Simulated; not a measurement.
Input and output of a self-consistent single point for BaTe (Fm-3m, 2 atoms in the cell) (unnamed code).

Method: PBE (plane waves, PAW; the unnamed code).

The change in words: lattice scaled by 0.98; kpoints.mp_grid.grid: 6 6 6 → 11 11 11. Reference geometry:
```
CELL_PARAMETERS angstrom
      0.00000     3.48250     3.48250
      3.48250     0.00000     3.48250
      3.48250     3.48250     0.00000
ATOMIC_POSITIONS crystal
  Ba 0.00000 0.00000 0.00000
  Te 0.50000 0.50000 0.50000
```

Reference input (self-consistent single point, DFT, PBE, plane waves, default PAW files): basis.ecutwfc = 420 eV; kpoints.mp_grid.grid = 6 6 6; hamiltonian.xc = pbe; hamiltonian.pseudopotentials = {kind: paw} (the program's default PAW files); scf.occupations.method = fermi_dirac; scf.occupations.width = 0.05 eV. This run's input differs from it in these lines:

Input for the unnamed code:
```diff
@@ -3,5 +3,5 @@
   lattice:
-    - [0.000000, 3.482500, 3.482500]
-    - [3.482500, 0.000000, 3.482500]
-    - [3.482500, 3.482500, 0.000000]
+    - [0.000000, 3.412850, 3.412850]
+    - [3.412850, 0.000000, 3.412850]
+    - [3.412850, 3.412850, 0.000000]
   atoms:
@@ -13,3 +13,3 @@
   mp_grid:
-    grid: [6, 6, 6]
+    grid: [11, 11, 11]
 hamiltonian:
```

Log, with long lists cut:

```
SCF iter   1: F=—  HF=-12933.048086 eV  |F-HF|=—  |Δ(HF+E_count)|=         —  Δρ=7.83e-4  dr2=1.25e-3  ethr=1.77e-3  ⟨swp⟩=9.6  Hψ=6254  notcnv=0
all-band conjugate gradients solve this SCF's bands
preconditioner: auto → none
SCF iter   2: F=—  HF=-12933.047170 eV  |F-HF|=—  |Δ(HF+E_count)|=   9.15e-4  Δρ=2.11e-4  dr2=3.28e-5  ethr=4.80e-6  ⟨swp⟩=2.1  Hψ=2234  notcnv=0
SCF iter   3: F=—  HF=-12933.047209 eV  |F-HF|=—  |Δ(HF+E_count)|=   3.88e-5  Δρ=8.70e-5  dr2=3.68e-6  ethr=1.26e-7  ⟨swp⟩=2.1  Hψ=1474  notcnv=0
SCF iter   4: F=—  HF=-12933.047220 eV  |F-HF|=—  |Δ(HF+E_count)|=   1.11e-5  Δρ=1.72e-5  dr2=1.33e-7  ethr=1.42e-8  ⟨swp⟩=2.5  Hψ=1556  notcnv=0
iter 5 did not close the SCF: its close was put off for the readings that it lacked (scf_convergence_deferred on its scf_iter line)
SCF iter   5: F=-12933.047221 eV  HF=-12933.047221 eV  |F-HF|=1.90e-9  |Δ(HF+E_count)|=   4.26e-7  Δρ=2.85e-6  dr2=7.26e-9  ethr=5.10e-10  ⟨swp⟩=2.0  Hψ=1612  notcnv=0
SCF iter   6: F=-12933.047221 eV  HF=-12933.047221 eV  |F-HF|=2.38e-10  |Δ(HF+E_count)|=   5.83e-9  Δρ=4.49e-7  dr2=6.94e-11  ethr=2.79e-11  ⟨swp⟩=3.3  Hψ=4300  notcnv=0
SCF 1 converged in 6 iterations: F = -12933.047221 eV  dr2 = 6.94e-11
Free energy (F): -12933.047221 eV
Internal energy: -12933.047221 eV  (E = F + TS)
E sigma→0 (E₀):  -12933.047221 eV
Fermi energy:    7.932775 eV
--- Forces (eV/Å), atoms counted from 1 ---
  atom   1  Ba    -0.00000000     0.00000000    -0.00000000
  atom   2  Te     0.00000000    -0.00000000     0.00000000
--- Stress (GPa, compression-positive) ---
        3.696297       0.000000       0.000000
       -0.000000       3.696297      -0.000000
        0.000000       0.000000       3.696297
  P = ⅓ Tr σ = 3.6963 GPa (36.963 kbar)
  The stress holds the Pulay correction. Without it, at fixed plane waves, as pw.x and ABINIT print it: P = 3.6863 GPa
```

The run converged in 6 iterations. Against the reference run the free energy rises by 37.8 meV/atom, the pressure goes from 1.34 to 3.70 GPa and the gap on the mesh goes from 1.571 to 1.455 eV.

The starting cell has typed, rounded lattice constants, without a prior relaxation at this level. Its lattice was rescaled by up to half a per cent. For this run, on top of that: lattice scaled by 0.98. Spin-orbit coupling is off. With a pressure of about 4 GPa the cell is away from its equilibrium volume at this level. The unnamed code's pressure includes its estimate of the finite-basis (Pulay) stress.
